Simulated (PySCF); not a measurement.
C3H8O, charge -1, doublet, at the geometry of the source list (a state made from the parent by changing its charge; the spin is typed, not shown lowest) (in this run its highest filled SCF level lies above zero, so its values depend strongly on the basis, on diffuse functions most of all). Base run: PySCF with MP2/6-31G.

The PySCF input:
```python
from pyscf import gto, scf, mp

mol = gto.Mole()
mol.atom = '''
    C    -1.077100    0.685900   -0.085300
    C    -0.007300   -0.395100   -0.243900
    C     1.376400    0.137500    0.109500
    O    -0.259000   -1.496600    0.611100
    H    -0.855000    1.529400   -0.732400
    H    -1.103200    1.028800    0.946000
    H    -2.059500    0.297200   -0.348900
    H    -0.003800   -0.743100   -1.292200
    H     1.383000    0.471700    1.142900
    H     2.112200   -0.652800   -0.002300
    H     1.638800    0.967000   -0.540300
    H    -1.145400   -1.830100    0.435900
'''
mol.basis = '6-31g'
mol.charge = -1
mol.spin = 1
mol.verbose = 4
mol.build()

mf = scf.UHF(mol)
mf.kernel()

pt = mp.MP2(mf)
pt.kernel()
print('E(MP2) = %.10f' % pt.e_tot)
```

The base run was repeated with changes; each row names its change, and settings that it needs were set with it.

| change | ΔE vs base (eV) | SCF-reference <S^2> | SCF cycles | outcome |
|---|---|---|---|---|
| base | 0.00 | 0.753 | 16 | converged |
| charge = -1; multiplicity = 6 | - | - | 50 | not converged |
| charge = 1; multiplicity = 2 | 5.31 | 0.760 | 18 | converged |
| charge = -1; multiplicity = 4 | 8.27 | 3.761 | 26 | converged |
| charge = 0; multiplicity = 3 | 3.04 | 2.008 | 18 | converged |
| charge = 0; multiplicity = 1 | -4.95 | 0.000 | 9 | converged |
| charge = -2; multiplicity = 1 | 10.12 | 0.000 | 14 | converged |

Open shells are given as the SCF converged; they aren't shown to be the lowest states, and a large step between rows can be another state.

All states are at the same geometry, so the differences are vertical. Another spin state of an ion may lie lower. Anions depend strongly on diffuse functions, and one that lies above the neutral species isn't bound at this level. A row whose <S^2> is well above S(S+1) is a mixture of spin states.
